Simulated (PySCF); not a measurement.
Gas-phase reaction: 2 CH3CCl3 ⇌ CCl2 + C3H6 (propylene) + 4 Cl

Energies from PySCF, thermal terms from the rigid-rotor harmonic-oscillator model, ideal gas at 1 bar. † marks an energy on the PBE0/def2-TZVP geometry and frequencies; other levels use their own. CCSD(T) freezes the core. 6-31G* has spherical d functions here. Open shells (unrestricted): Cl (multiplicity 2); the rest are closed-shell singlets. Spin-orbit splitting is ignored; it lowers the true energy and changes the entropy of Cl. CCSD(T) isn't extrapolated to the basis-set limit. Warning, large T1 diagnostic: CCl2 (CCSD(T)/def2-SVP†).

```json
[
 {"level": "BLYP/def2-TZVP†", "ΔH°(298 K), kJ": "[?]"},
 {"level": "CCSD(T)/def2-SVP†", "ΔH°(298 K), kJ": "925"},
 {"level": "HF/6-31G*", "ΔH°(298 K), kJ": "[?]"},
 {"level": "HF/def2-TZVP†", "ΔH°(298 K), kJ": "622"},
 {"level": "M06-2X/def2-TZVP†", "ΔH°(298 K), kJ": "[?]"},
 {"level": "PBE/def2-TZVP†", "ΔH°(298 K), kJ": "1047"},
 {"level": "PBE0/def2-QZVP†", "ΔH°(298 K), kJ": "1033"},
 {"level": "PBE0/def2-SVP†", "ΔH°(298 K), kJ": "1045"},
 {"level": "PBE0/def2-TZVP", "ΔH°(298 K), kJ": "[?]"},
 {"level": "LDA/def2-TZVP†", "ΔH°(298 K), kJ": "1317"}
]
```

Question: Some entries are withheld; supply them.

Answer: 
- BLYP/def2-TZVP†, ΔH°(298 K), kJ: 897
- HF/6-31G*, ΔH°(298 K), kJ: 619
- M06-2X/def2-TZVP†, ΔH°(298 K), kJ: 1040
- PBE0/def2-TZVP, ΔH°(298 K), kJ: 1035
